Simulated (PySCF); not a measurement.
Gas-phase reaction: 2 BOF + 4 F = 2 BF3 + O2

Energies from PySCF, thermal terms from the rigid-rotor harmonic-oscillator model, ideal gas at 1 bar. 'Table' is the NASA 1993 thermochemical table (part measured, part estimated). After a fit of one offset per element over all species, the range-separated, M06-2X, PBE0/def2-QZVP and CCSD(T)/def2-TZVPP enthalpies, where run, lie to one side of the table for BOF (+19 kJ/mol): a fault of the table's entry, another state or a shared error of the levels is possible; this was not checked at source. † marks an energy on the PBE0/def2-TZVP geometry and frequencies; other levels use their own. CCSD(T) freezes the core. 6-31G* has spherical d functions here. Open shells (unrestricted): F (multiplicity 2, electronic degeneracy 6), O2 (multiplicity 3); the rest are closed-shell singlets. Spin-orbit splitting is ignored; it lowers the true energy and changes the entropy of F. B3LYP is the form with VWN-RPA correlation. For this reaction the table lies outside the span of B3LYP, CCSD(T), M06-2X, MP2, PBE0, r2SCAN, ωB97M-V, ωB97X-V in their largest bases here; which side is off was not settled. CCSD(T) isn't extrapolated to the basis-set limit; its ΔH°(298 K) is -1358.5 kJ in def2-SVP and -1401.3 kJ in def2-TZVPP. The harmonic model lacks anharmonicity and excited electronic states, which grow with temperature; levels with a mode under 35 cm⁻¹ are left out. The table's entry may be an old estimate for BOF (not checked at source).

ΔH° and ΔS° at 298 K: table -1385 kJ, -371 J/K; B3LYP/6-31G* -1465 kJ, -378 J/K; CCSD(T)/def2-SVP† -1358 kJ, -377 J/K; CCSD(T)/def2-TZVPP† -1401 kJ, -377 J/K; M06-2X/def2-TZVP† -1449 kJ, -377 J/K; PBE0/def2-QZVP† -1431 kJ, -377 J/K.

### Question
With the heat capacities included, give log10 K at 1000, 1200, 1400, 1600, 1800 K for each.

### Answer
```json
[
 {"T (K)": "1000", "table": "52.2", "B3LYP/6-31G*": "56.1", "CCSD(T)/def2-SVP†": "50.6", "CCSD(T)/def2-TZVPP†": "52.9", "M06-2X/def2-TZVP†": "55.4", "PBE0/def2-QZVP†": "54.4"},
 {"T (K)": "1200", "table": "40.0", "B3LYP/6-31G*": "43.3", "CCSD(T)/def2-SVP†": "38.7", "CCSD(T)/def2-TZVPP†": "40.5", "M06-2X/def2-TZVP†": "42.6", "PBE0/def2-QZVP†": "41.8"},
 {"T (K)": "1400", "table": "31.2", "B3LYP/6-31G*": "34.1", "CCSD(T)/def2-SVP†": "30.1", "CCSD(T)/def2-TZVPP†": "31.7", "M06-2X/def2-TZVP†": "33.5", "PBE0/def2-QZVP†": "32.9"},
 {"T (K)": "1600", "table": "24.7", "B3LYP/6-31G*": "27.1", "CCSD(T)/def2-SVP†": "23.7", "CCSD(T)/def2-TZVPP†": "25.1", "M06-2X/def2-TZVP†": "26.7", "PBE0/def2-QZVP†": "26.1"},
 {"T (K)": "1800", "table": "19.6", "B3LYP/6-31G*": "21.8", "CCSD(T)/def2-SVP†": "18.7", "CCSD(T)/def2-TZVPP†": "20.0", "M06-2X/def2-TZVP†": "21.4", "PBE0/def2-QZVP†": "20.8"}
]
```
Ten kJ in ΔG° is worth 0.52 decades in K at 1000 K and 0.29 at 1800 K. Holding ΔH° and ΔS° at their 298 K values would give 20.8 (table), 22.8 (B3LYP/6-31G*), 19.7 (CCSD(T)/def2-SVP†) at 1800 K.
